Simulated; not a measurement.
This cell was written in a non-standard basis with a shifted origin.

```xyz
6
Lattice="7.1934 5.4955 3.7992 5.5728 2.0919 0.6873 -3.6926 2.1490 -2.2285" Properties=species:S:1:pos:R:3 pbc="T T T"
Cr     0.4543     2.4906    -0.2046
Cr     3.1758     3.3272     1.3023
Ge     3.5052     5.7240     0.5474
Ge     2.0050     4.3345    -0.9909
Ge     6.2267     6.5607     2.0543
Ge    10.1696     6.8444     3.5299
```

Problem. Find the space group, the conventional cell and the occupied Wyckoff positions.

Solution. Orthorhombic, point group mmm, Pearson symbol oF24; the primitive cell holds 6 atoms. Sites, in one of the equivalent choices of origin:

Space group Fddd, origin choice 1 (No. 70); a = 4.7351 Å, b = 8.3939 Å, c = 8.5534 Å, α = β = γ = 90.00°

```json
[
 {"atom": "Ge", "site": "16f", "symmetry": ".2.", "x": "0.0000", "y": "0.3299", "z": "0.0000"},
 {"atom": "Cr", "site": "8a", "symmetry": "222", "x": "0.0000", "y": "0.0000", "z": "0.0000"}
]
```

The structure was relaxed: PBE, not spin-polarised, no dispersion term. The cell is a decorated prototype, which may or may not be a known phase. (spglib and pymatgen; tolerance 0.01 Å.)
